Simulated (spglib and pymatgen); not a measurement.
## Ba₃Pb₅ in Cmcm

Space group Cmcm (No. 63); a = 11.3150 Å, b = 9.2672 Å, c = 11.5054 Å, α = 90.00°, β = 90.00°, γ = 90.00°

```tsv
atom	site	symmetry	x	y	z
Ba	4c	m2m	0.0000	0.1400	0.2500
Ba	8e	2..	0.2934	0.0000	0.0000
Pb	8g	..m	0.3016	0.2867	0.2500
Pb	8f	m..	0.0000	0.1963	0.5557
Pb	4c	m2m	0.0000	0.5445	0.2500
```

Question: Decompose the zone-centre vibrations into irreducible representations and say which are IR or Raman active.

Answer: Point group mmm, 16 atoms in the primitive cell, 48 modes. Γ = 7Ag + 7B1g + 4B2g + 6B3g + 3Au + 7B1u + 8B2u + 6B3u. Acoustic: B1u + B2u + B3u. IR active: 6B1u + 7B2u + 5B3u. Raman active: 7Ag + 7B1g + 4B2g + 6B3g. Silent: 3Au. (Labels as in phonopy's character tables, standard setting.)

Coordinates from mp-630923 of the Materials Project (computed, not measured). Worked out with spglib and pymatgen to 0.01 Å.
